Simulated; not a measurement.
Output of an unnamed-code run (abridged):

```
WARN the atoms were moved onto the symmetric positions of the space group found under crystal.symmetry.tolerance 1.0e-5 (fractional …
Pseudopotentials: kind: paw
Pseudopotential: Zn, paw, valence charge 12
Pseudopotential: O, paw, valence charge 6
Crystal: 8 atoms, lattice volume = 83.265 Å³
Basis set: ecut = 420.4159175005146 eV, 1605 PW (Γ), exchange–correlation on 48×48×144 points (8 copies of the dense FFT grid, shifted against one another)
Bands: 44, of which v1, the nominal top of the filled ones, is band 36 counted from 1 (35 counted from 0)
Symmetry: 12 space group operations
Space group: P63mc (ITA 186), of the structure as read, at distance tolerance 4.4e-5 Å
k-points: 14 of 72
Initial density: superposition of atomic densities (chi_scale 0.1, normalization cell, long waves kept (reshape's long-wave potential 0.01 eV rms))
Initial wavefunctions: pseudopotential atomic-orbital guess
Eigensolver: davidson
Functional: x = pbe(κ = 0.804, μ = 0.2195149727645171), c = pbe(β = 0.06672455060314922)
SCF iter   1: F=—  HF=-15547.878128 eV  |F-HF|=—  |Δ(HF+E_count)|=         —  Δρ=1.15e-1  dr2=6.01e0  ethr=3.10e-3  ⟨swp⟩=7.1  Hψ=2848  notcnv=0
all-band conjugate gradients solve this SCF's bands
preconditioner: auto → Resta (q_TF=auto, 2.663 Å⁻¹)
SCF iter   2: F=—  HF=-15546.269679 eV  |F-HF|=—  |Δ(HF+E_count)|=    1.61e0  S|Δr|=    0.00e0  Δρ=2.56e-2  dr2=4.71e-1  ethr=3.10e-3  ⟨swp⟩=2.5  Hψ=1256  notcnv=0  defer=47
SCF iter   3: F=—  HF=-15546.068568 eV  |F-HF|=—  |Δ(HF+E_count)|=   2.01e-1  S|Δr|=    0.00e0  Δρ=1.97e-2  dr2=2.88e-1  ethr=6.54e-4  ⟨swp⟩=2.0  Hψ=1237  notcnv=0  defer=49
SCF iter   4: F=—  HF=-15546.053457 eV  |F-HF|=—  |Δ(HF+E_count)|=   1.51e-2  S|Δr|=    0.00e0  Δρ=7.72e-3  dr2=2.86e-2  ethr=4.00e-4  ⟨swp⟩=2.0  Hψ=1078  notcnv=0  defer=49
SCF iter   5: F=—  HF=-15546.070217 eV  |F-HF|=—  |Δ(HF+E_count)|=   1.68e-2  S|Δr|=    0.00e0  Δρ=2.22e-3  dr2=2.62e-3  ethr=3.97e-5  ⟨swp⟩=2.0  Hψ=1239  notcnv=0  defer=49
SCF iter   6: F=—  HF=-15546.070735 eV  |F-HF|=—  |Δ(HF+E_count)|=   5.18e-4  S|Δr|=    0.00e0  Δρ=3.02e-4  dr2=8.18e-5  ethr=3.64e-6  ⟨swp⟩=2.0  Hψ=943  notcnv=0  defer=49
SCF iter   7: F=—  HF=-15546.070991 eV  |F-HF|=—  |Δ(HF+E_count)|=   2.56e-4  S|Δr|=    0.00e0  Δρ=1.23e-4  dr2=8.75e-6  ethr=1.14e-7  ⟨swp⟩=2.0  Hψ=1061  notcnv=0  defer=49
SCF iter   8: F=—  HF=-15546.070994 eV  |F-HF|=—  |Δ(HF+E_count)|=   2.98e-6  S|Δr|=    0.00e0  Δρ=6.77e-5  dr2=2.08e-6  ethr=1.22e-8  ⟨swp⟩=2.0  Hψ=1019  notcnv=0  defer=49
SCF iter   9: F=—  HF=-15546.070994 eV  |F-HF|=—  |Δ(HF+E_count)|=   1.28e-7  S|Δr|=    0.00e0  Δρ=1.31e-5  dr2=1.34e-7  ethr=2.88e-9  ⟨swp⟩=2.0  Hψ=1015  notcnv=0  defer=49
SCF iter  10: F=-15546.070994 eV  HF=-15546.070994 eV  |F-HF|=1.22e-8  |Δ(HF+E_count)|=   9.72e-8  S|Δr|=    0.00e0  Δρ=4.44e-6  dr2=1.69e-8  ethr=1.39e-10  ⟨swp⟩=11.1  Hψ=2965  notcnv=0
SCF 1 converged in 10 iterations: F = -15546.070994 eV  dr2 = 1.69e-8
SCF converged after 10 iterations
Stability not checked (fill_not_monotonic)
Free energy (F): -15546.070994 eV
Harris-Foulkes:  -15546.070994 eV  (|F-HF|=1.22e-8)
Internal energy: -15546.070994 eV  (E = F + TS)
E sigma→0 (E₀):  -15546.070994 eV
Fermi energy:    9.848063 eV
Step filling:    the computed levels leave a gap of 0.9029 eV = 17.9 smearing widths
--- Per-component energies (eV) ---
  E_band       = 246.401809
  E_kinetic    = 1280.323013
  E_local      = -8463.454081  (includes V_loc(G=0)·N_el)
  E_nonlocal   = 3515.073435
  E_hartree    = 3180.768128
  E_xc         = -602.670594
  E_vxc        = -573.405029  (∫ρ·V_xc dr)
  E_paw        = -8255.414054  (= ΣΔE_a)
  E_vpaw       = -1873.678795  (= ΣTr[D̂ρ^β])
  E_aug_tail   = 0.001842  (compensation charges beyond the density's cutoff)
  E_ewald      = -6200.698682
  E_smearing   = 0.000000  (= −TS)
  E_closure    = 0.000000  (closes the sum)
  Σ components = -15546.070994   (vs F -15546.070994, Δ=0.00e0)
--- Forces (eV/Å), atoms counted from 1 ---
  atom   1  Zn     0.00000000    -0.00000000    -0.05222133
  atom   2  Zn    -0.00000000     0.00000000    -0.05222133
  atom   3  Zn     0.00000000     0.00000000     0.00775269
  atom   4  Zn    -0.00000000     0.00000000     0.00775269
  atom   5  O     -0.00000000    -0.00000000     0.12682514
  atom   6  O      0.00000000     0.00000000     0.12682514
  atom   7  O      0.00000000     0.00000000    -0.08234776
  atom   8  O      0.00000000    -0.00000000    -0.08234776
  max |Σ_I F_I| component: 1.75e-5 eV/Å
--- Stress (GPa, compression-positive) ---
       32.005635       0.000000       0.000000
        0.000000      32.005635       0.000000
        0.000000       0.000000      31.179644
  P = ⅓ Tr σ = 31.7303 GPa (317.303 kbar)
  The stress holds the Pulay correction. Without it, at fixed plane waves, as pw.x and ABINIT print it: P = 31.2272 GPa
--- Band table (eV; the first three rows and the last of 14) ---
  k-point 0: bands = ["-9.9322", "-9.5040", "-9.4530", "-8.9855", "2.4682", "2.5053", "2.5419", "2.8479", "2.8591", "2.8591", "2.9614", "2.9614", "3.0408", "3.0408", "3.1438", "3.1438", "4.5492", "4.5492", "4.5759", "4.5759", "4.6782", "4.6782", [...]
  k-point 1: bands = ["-9.8035", "-9.8035", "-9.1339", "-9.1339", "2.4523", "2.4523", "2.7123", "2.7123", "2.8974", "2.8974", "2.8974", "2.8974", "3.1044", "3.1044", "3.1044", "3.1044", "4.5642", "4.5642", "4.5642", "4.5642", "4.7089", "4.7089", [...]
  k-point 2: bands = ["-9.7337", "-9.3521", "-9.3023", "-8.8950", "2.3868", "2.4283", "2.6683", "2.7738", "2.9397", "2.9531", "3.0638", "3.0701", "3.0809", "3.1561", "3.1681", "3.2924", "4.4474", "4.5115", "4.5748", "4.6117", "4.6640", "4.6668", [...]
  k-point 13: bands = ["-8.7950", "-8.7950", "-8.7476", "-8.7476", "2.6993", "2.6993", "2.9403", "2.9403", "3.0280", "3.0280", "3.4054", "3.4054", "3.7701", "3.7701", "3.8688", "3.8688", "4.4422", "4.4422", "4.4846", "4.4846", "4.7521", "4.7521", [...]
```

The structure:

```
CELL_PARAMETERS angstrom
      3.08529     0.00000     0.00000
     -1.54265     2.67194     0.00000
      0.00000     0.00000    10.10045
ATOMIC_POSITIONS crystal
  Zn 0.00000 0.00000 0.00000
  Zn 0.00000 0.00000 0.50000
  Zn 0.66667 0.33333 0.75018
  Zn 0.33333 0.66667 0.25018
  O  0.00000 0.00000 0.81216
  O  0.00000 0.00000 0.31216
  O  0.66667 0.33333 0.56329
  O  0.33333 0.66667 0.06329
```

Question: Write an input that gives this output.

Answer: Other spellings and defaults could give the same log, and not every line can be read from it. The input that was run (DFT, PBE, plane waves, PAW files):

Input for the unnamed code:
```yaml
# ZnO
crystal:
  lattice:
    - [3.085290, 0.000000, 0.000000]
    - [-1.542646, 2.671940, 0.000000]
    - [0.000000, 0.000000, 10.100450]
  atoms:
    - { symbol: Zn, position: [0.000000, 0.000000, 0.000000] }
    - { symbol: Zn, position: [0.000000, 0.000000, 0.500000] }
    - { symbol: Zn, position: [0.666667, 0.333333, 0.750180] }
    - { symbol: Zn, position: [0.333333, 0.666667, 0.250180] }
    - { symbol: O, position: [0.000000, 0.000000, 0.812160] }
    - { symbol: O, position: [0.000000, 0.000000, 0.312160] }
    - { symbol: O, position: [0.666667, 0.333333, 0.563290] }
    - { symbol: O, position: [0.333333, 0.666667, 0.063290] }
basis:
  ecutwfc: 30.9 Ry
kpoints:
  mp_grid: { grid: [6, 6, 2] }
hamiltonian:
  xc: pbe
  pseudopotentials: { paw: { folder: ./paw }, kind: paw }
scf:
  occupations: { method: cold, width: 0.0037 Ry }
output:
  forces: true
  eigenvalues: true
  stress: true
```

The starting cell was generated: these elements placed on a structure prototype, without a prior relaxation; it need not be a known phase or ordering of this composition. Its lattice was rescaled by a random factor within 2.5 % of one. With a pressure of about 32 GPa the cell is away from its equilibrium volume at this level. The unnamed code's pressure includes its estimate of the finite-basis (Pulay) stress. Without the estimate this run gives 31.23 GPa.

The unnamed code is a quantum-chemistry and plane-wave program.
